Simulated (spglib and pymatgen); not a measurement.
An unreduced description of a crystal follows.

```
CELL_PARAMETERS angstrom
      0.00000    -5.07392    -5.07392
     10.14785     5.07392     5.07392
      5.07392     0.00000     5.07392
ATOMIC_POSITIONS crystal
  Cl 0.10677 0.13492 0.32616
  Cl 0.10677 0.61012 0.37576
  Cl 0.09437 0.62252 0.85096
  Cl 0.10677 0.13492 0.85096
  Cl 0.58197 0.61012 0.85096
  Cl 0.58197 0.61012 0.37576
  Cl 0.58197 0.13492 0.32616
  Cl 0.59437 0.12252 0.85096
  Li 0.34437 0.37252 0.35096
  Li 0.84437 0.37252 0.35096
  Li 0.34437 0.87252 0.35096
  Li 0.84437 0.37252 0.85096
  Li 0.84437 0.87252 0.35096
  Li 0.34437 0.87252 0.85096
  Ni 0.34437 0.37252 0.85096
```

Q: Find the space group, the conventional cell and the occupied Wyckoff positions.

A: Cubic, point group m-3m, Pearson symbol cF60; the primitive cell holds 15 atoms. Sites, in one of the equivalent choices of origin:

Space group Fm-3m (No. 225); a = 10.148 Å, b = 10.148 Å, c = 10.148 Å, α = 90.00°, β = 90.00°, γ = 90.00°

```
atom  site  symmetry       x       y       z
----  ----  --------  ------  ------  ------
Li     24d      m.mm  0.0000  0.2500  0.2500
Ni      4a      m-3m  0.0000  0.0000  0.0000
Cl      8c      -43m  0.2500  0.2500  0.2500
Cl     24e      4m.m  0.0000  0.0000  0.2376
```

Structure: Materials Project mp-1211124, relaxed with DFT. Analysis: spglib and pymatgen, 0.01 Å.
